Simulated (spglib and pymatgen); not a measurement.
Space group C2/c (No. 15); a = 7.3930 Å, b = 7.2404 Å, c = 7.4334 Å, α = γ = 90.00°, β = 119.47°

```tsv
atom	site	symmetry	x	y	z
Fe	4d	-1	0.2500	0.2500	0.5000
S	4e	2	0.0000	0.1298	0.7500
O	8f	1	0.3379	0.4862	0.0834
O	8f	1	0.4035	0.2476	0.3384
F	4e	2	0.0000	0.3319	0.2500
```

### Question
List all atoms of the conventional cell.

### Answer
28 atoms, in fractional coordinates:

```tsv
atom	x	y	z
Fe	0.2500	0.2500	0.5000
Fe	0.2500	0.7500	0.0000
Fe	0.7500	0.2500	0.0000
Fe	0.7500	0.7500	0.5000
S	0.0000	0.1298	0.7500
S	0.0000	0.8702	0.2500
S	0.5000	0.3702	0.2500
S	0.5000	0.6298	0.7500
O	0.1621	0.0138	0.9167
O	0.1621	0.9862	0.4167
O	0.3379	0.4862	0.0833
O	0.3379	0.5138	0.5833
O	0.6621	0.4862	0.4167
O	0.6621	0.5138	0.9167
O	0.8379	0.0138	0.5833
O	0.8379	0.9862	0.0833
O	0.0965	0.2524	0.6616
O	0.0965	0.7476	0.1616
O	0.4035	0.2476	0.3384
O	0.4035	0.7524	0.8384
O	0.5965	0.2476	0.1616
O	0.5965	0.7524	0.6616
O	0.9035	0.2524	0.8384
O	0.9035	0.7476	0.3384
F	0.0000	0.3319	0.2500
F	0.0000	0.6681	0.7500
F	0.5000	0.1681	0.7500
F	0.5000	0.8319	0.2500
```

Structure: Materials Project mp-1103970, relaxed with DFT. Worked out with spglib and pymatgen to 0.01 Å.
